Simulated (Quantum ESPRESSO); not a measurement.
The steps of a band-structure calculation for Li2Se (Fm-3m, 3 atoms in the cell) with Quantum ESPRESSO.

Method: PBE, SSSP 1.1.2 efficiency (PBE) pseudopotentials (plane waves; Quantum ESPRESSO 7.5).

Step 1 (scf):

```fortran
&CONTROL
    calculation = 'scf'
    prefix = 'scf'
    outdir = './out'
    pseudo_dir = './'
    tprnfor = .true.
    tstress = .true.
/
&SYSTEM
    ibrav = 0
    nat = 3
    ntyp = 2
    ecutwfc = 40
    ecutrho = 320
    occupations = 'smearing'
    smearing = 'fermi-dirac'
    degauss = 0.0036749
    nbnd = 18
/
&ELECTRONS
    conv_thr = 1e-8
/
ATOMIC_SPECIES
Li     6.9400  li_pbe_v1.4.uspp.F.UPF
Se    78.9710  Se_pbe_v1.uspp.F.UPF
ATOMIC_POSITIONS {angstrom}
Li    4.3988925000    4.3988925000    4.3988925000
Li    1.4662975000    1.4662975000    1.4662975000
Se    0.0000000000    0.0000000000    0.0000000000
K_POINTS {automatic}
10 10 10  0 0 0
CELL_PARAMETERS {angstrom}
   0.0000000000     2.9325950000     2.9325950000
   2.9325950000     0.0000000000     2.9325950000
   2.9325950000     2.9325950000     0.0000000000
```

Step 2 (bands):

```fortran
&CONTROL
    calculation = 'bands'
    prefix = 'scf'
    outdir = './out'
    pseudo_dir = './'
    verbosity = 'high'
/
&SYSTEM
    ibrav = 0
    nat = 3
    ntyp = 2
    ecutwfc = 40
    ecutrho = 320
    occupations = 'smearing'
    smearing = 'fermi-dirac'
    degauss = 0.0036749
    nbnd = 18
/
&ELECTRONS
    conv_thr = 1e-8
    startingwfc = 'random'
    diago_thr_init = 1.0d-6
    diagonalization = 'cg'
/
ATOMIC_SPECIES
Li     6.9400  li_pbe_v1.4.uspp.F.UPF
Se    78.9710  Se_pbe_v1.uspp.F.UPF
ATOMIC_POSITIONS {angstrom}
Li    4.3988925000    4.3988925000    4.3988925000
Li    1.4662975000    1.4662975000    1.4662975000
Se    0.0000000000    0.0000000000    0.0000000000
K_POINTS {crystal_b}
12
  0.00000000   0.00000000   0.00000000  11  ! G
  0.50000000   0.00000000   0.50000000   5  ! X
  0.50000000   0.25000000   0.75000000   4  ! W
  0.37500000   0.37500000   0.75000000  11  ! K
  0.00000000   0.00000000   0.00000000   9  ! G
  0.50000000   0.50000000   0.50000000   7  ! L
  0.62500000   0.25000000   0.62500000   4  ! U
  0.50000000   0.25000000   0.75000000   8  ! W
  0.50000000   0.50000000   0.50000000   7  ! L
  0.37500000   0.37500000   0.75000000   1  ! K
  0.62500000   0.25000000   0.62500000   4  ! U
  0.50000000   0.00000000   0.50000000   1  ! X
CELL_PARAMETERS {angstrom}
   0.0000000000     2.9325950000     2.9325950000
   2.9325950000     0.0000000000     2.9325950000
   2.9325950000     2.9325950000     0.0000000000
```

Step 3 (bands.x):

```fortran
&BANDS
    prefix = 'scf'
    outdir = './out'
    filband = 'bands.dat'
    lsym = .false.
/
```

Output of bands (abridged):

```
     Atomic positions and unit cell read from directory:
     ./out/scf.save/

     Message from routine setup:
     using ibrav=0 with symmetry is DISCOURAGED, use correct ibrav instead
     G-vector sticks info
     --------------------
     sticks:   dense  smooth     PW     G-vecs:    dense   smooth      PW
     Sum        1369     673    199                32935    11575    1917

     bravais-lattice index     =            0
   [... lines left out ...]
     unit-cell volume          =     340.3948 (a.u.)^3
   [... lines left out ...]

     number of k points=    72  Fermi-Dirac smearing, width (Ry)=  0.0037
                       cart. coord. in units 2pi/alat
        k(    1) = (   0.0000000   0.0000000   0.0000000), wk =   0.0277778
        k(    2) = (   0.0000000   0.0642824   0.0000000), wk =   0.0277778
        k(    3) = (   0.0000000   0.1285649   0.0000000), wk =   0.0277778
   [... 69 lines left out ...]

     Dense  grid:    32935 G-vectors     FFT dimensions: (  45,  45,  45)

     Smooth grid:    11575 G-vectors     FFT dimensions: (  32,  32,  32)

     The potential is recalculated from file :
     ./out/scf.save/charge-density

     Band Structure Calculation
     CG style diagonalization

     ethr =  1.00E-06,  avg # of iterations = 35.1

     End of band structure calculation

          k = 0.0000 0.0000 0.0000 (  1459 PWs)   bands (ev):

   -41.7747 -41.7429  -8.7857   2.8013   2.8014   2.8014   6.4853   8.4546
     8.4546   8.4547  13.6226  13.6227  14.0000  14.0000  14.0000  17.8812
    19.9850  24.4558

          k = 0.0000 0.0643 0.0000 (  1455 PWs)   bands (ev):

   -41.7745 -41.7431  -8.7762   2.7055   2.7546   2.7546   6.6007   8.4682
     8.5344   8.5345  12.7862  13.6565  14.0673  14.0673  14.8981  17.8908
    20.0017  24.1712

   [... 70 blocks of this kind left out ...]
```

Output of bands.x (abridged):

```
     Reading xml data from directory:

     ./out/scf.save/

     G-vector sticks info
     --------------------
     sticks:   dense  smooth     PW     G-vecs:    dense   smooth      PW
     Sum        1369     673    199                32935    11575    1917

     Reading collected, re-writing distributed wavefunctions
     high-symmetry point:  0.0000 0.0000 0.0000   x coordinate   0.0000
     high-symmetry point:  0.0000 0.7071 0.0000   x coordinate   0.7071
     high-symmetry point:  0.3536 0.7071 0.0000   x coordinate   1.0607
     high-symmetry point:  0.5303 0.5303 0.0000   x coordinate   1.3107
     high-symmetry point:  0.0000 0.0000 0.0000   x coordinate   2.0607
     high-symmetry point:  0.3536 0.3536 0.3536   x coordinate   2.6730
     high-symmetry point:  0.1768 0.7071 0.1768   x coordinate   3.1060
     high-symmetry point:  0.3536 0.7071 0.0000   x coordinate   3.3560
     high-symmetry point:  0.3536 0.3536 0.3536   x coordinate   3.8560
     high-symmetry point:  0.5303 0.5303 0.0000   x coordinate   4.2891
     high-symmetry point:  0.1768 0.7071 0.1768   x coordinate   4.2891
     high-symmetry point:  0.0000 0.7071 0.0000   x coordinate   4.5391

     Plottable bands (eV) written to file bands.dat.gnu
     Bands written to file bands.dat

   JOB DONE.
```

The gap along the path is 2.91 eV.

The starting cell comes from a database of computed structures (which also holds hypothetical and non-ambient phases and stackings), without a prior relaxation at this level. Its lattice was rescaled by a random factor within 2.5 % of one.
